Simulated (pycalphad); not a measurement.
Source of the numbers: pycalphad with the COST 507 light-alloy database (1999); pressure 1 atm. The database dates from 1999; later assessments differ in places, in temperatures and in the compounds included. Phase fractions are per mole of atoms. Kinetics are ignored, which matters at the lower temperatures.

Question: Give the equilibrium state of Al-89.6Ta (at.%) at 827 °C.

Answer: 
```
T = 1100.00 K, P = 101325 Pa, N = 1 mol of atoms
G = -68110 J/mol, H = 13506 J/mol, S = 74.20 J/(mol K)  (SER reference)
chemical potentials (J/mol): Al -117651, Ta -62360
phase             fraction      x(Al)      x(Ta)
BCC_A2              0.6531     0.0173     0.9827
SIGMA               0.3469     0.2672     0.7328
```

Question: Give the equilibrium state of Al-89.6Ta (at.%) at 2377 °C.

Answer: BCC_A2, fraction 0.753, with 95.1 Ta at.%; LIQUID, fraction 0.247, with 72.8 Ta at.%.

Database names, with the compositions (at.%) that they take in these runs: SIGMA: Ta 72 Al 27. BCC_A2 is bcc.
